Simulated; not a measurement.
DFT, PBE, plane waves, its soft PAW files of 3 December: Al(111) slab of 16 layers, 1x1, N adatom, atoms displaced (Al16N), unrelaxed, 17 atoms. Basis and mesh were picked for this test and aren't claimed converged.

| Quantity | Value |
|---|---|
| cell | 2.86, 2.86, 46.67 Å; 90, 90, 60° |
| distance to the nearest atom | 2.08 to 2.86 Å |
| task | single point |
| k mesh | 10×10×1 |
| hamiltonian.xc | pbe |
| kind of files | paw |
| scf.occupations.method | fermi_dirac |
| scf.occupations.width | 0.2 eV |
| output.forces | true |
| binding of workers (--pin) | off |
| k-point pools (--kpoint-pools) | 1 |
| memory maximum (--max-ram) | 8GiB |
| accuracy | medium (default) |
| basis.precision | auto (default) |
| basis.xc_grid | 2 (default) |
| scf.eigensolver.kind | auto (default) |
| scf.convergence.dr2_threshold | 1e-07 (default) |
| scf.lower_state_search | light (default) |
| k-points after symmetry | 52 |
| bands at the start | 47 |
| electrons | 53 |
| plane waves at Γ | 6503 |
| cutoff (eV) | 420 |
| FFT grid | 20×20×320 |
| symmetry operations | 1 |

One run each.

All on 4 threads. Base settings, kept where nothing else is said: scf.mixing.algorithm = auto (default), scf.mixing.preconditioner = auto (default), scf.algorithm = auto (default) (scf.mixing.beta, scf.mixing.ndim, scf.mixing.q_tf not set). The settings tried:…
- scf.mixing.preconditioner = kerker_dos
- scf.algorithm = direct_min
- scf.mixing.algorithm = broyden, scf.mixing.preconditioner = kerker
- scf.mixing.algorithm = anderson, scf.mixing.ndim = 16
- scf.mixing.ndim = 4
- scf.mixing.algorithm = broyden, scf.mixing.preconditioner = kerker, scf.mixing.q_tf = 0.5 1/Å
- scf.mixing.algorithm = anderson
- scf.mixing.algorithm = broyden, scf.mixing.beta = 1
- scf.mixing.algorithm = anderson, scf.mixing.ndim = 1
- scf.mixing.algorithm = broyden, scf.mixing.preconditioner = kerker, scf.mixing.q_tf = 1.5 1/Å
- scf.mixing.algorithm = broyden, scf.mixing.beta = 0.7
- scf.mixing.algorithm = broyden, scf.mixing.beta = 0.1
- scf.mixing.algorithm = anderson, scf.mixing.ndim = 4
- scf.mixing.preconditioner = local_kerker
- scf.mixing.algorithm = broyden
- scf.mixing.preconditioner = ldos
- scf.mixing.preconditioner = kerker
- scf.mixing.preconditioner = none
- scf.mixing.algorithm = broyden, scf.mixing.beta = 0.3
- scf.mixing.ndim = 16
- scf.mixing.algorithm = broyden, scf.mixing.preconditioner = none
- the base settings
- scf.mixing.algorithm = msr1

Which settings need the fewest SCF iterations, which the most, and do any fail to converge?

Fewest SCF iterations, with those close behind: scf.algorithm = direct_min (8); scf.mixing.algorithm = anderson (10); scf.mixing.algorithm = broyden, scf.mixing.beta = 0.7 (10); scf.mixing.algorithm = anderson, scf.mixing.ndim = 4 (10); scf.mixing.algorithm = anderson, scf.mixing.ndim = 16 (10); scf.mixing.algorithm = broyden (11); scf.mixing.algorithm = broyden, scf.mixing.beta = 1 (11). Most among those that reach the base run's result: scf.mixing.algorithm = broyden, scf.mixing.preconditioner = none (76). All converged. In the base run the program took: scf.mixing.algorithm MSR1, scf.mixing.preconditioner LDOS, scf.eigensolver.kind band_cg, --slots 4.

```tsv
setting	SCF iterations	applications of H to a band	end
scf.algorithm = direct_min	8	399934	converged
scf.mixing.algorithm = anderson	10	58629	converged
scf.mixing.algorithm = broyden, scf.mixing.beta = 0.7	10	53523	converged
scf.mixing.algorithm = anderson, scf.mixing.ndim = 4	10	60214	converged
scf.mixing.algorithm = anderson, scf.mixing.ndim = 16	10	58634	converged
scf.mixing.algorithm = broyden	11	65964	converged
scf.mixing.algorithm = broyden, scf.mixing.beta = 1	11	65964	converged
the base settings	12	63456	converged
scf.mixing.algorithm = msr1	12	63456	converged
scf.mixing.preconditioner = ldos	12	63456	converged
scf.mixing.algorithm = broyden, scf.mixing.beta = 0.3	12	55616	converged
scf.mixing.ndim = 4	12	68859	converged
scf.mixing.ndim = 16	12	65249	converged
scf.mixing.algorithm = broyden, scf.mixing.beta = 0.1	23	94620	converged
scf.mixing.algorithm = broyden, scf.mixing.preconditioner = kerker, scf.mixing.q_tf = 1.5 1/Å	23	100634	converged
scf.mixing.preconditioner = kerker	25	99207	converged
scf.mixing.algorithm = broyden, scf.mixing.preconditioner = kerker	25	106249	converged
scf.mixing.preconditioner = kerker_dos	26	101159	converged
scf.mixing.algorithm = broyden, scf.mixing.preconditioner = kerker, scf.mixing.q_tf = 0.5 1/Å	33	123480	converged
scf.mixing.preconditioner = local_kerker	40	149370	converged
scf.mixing.algorithm = anderson, scf.mixing.ndim = 1	43	469239	converged
scf.mixing.preconditioner = none	47	305081	converged
scf.mixing.algorithm = broyden, scf.mixing.preconditioner = none	76	718983	converged
```

An iteration's cost differs between solvers, so these counts don't give the time.

Keys are those of the program.
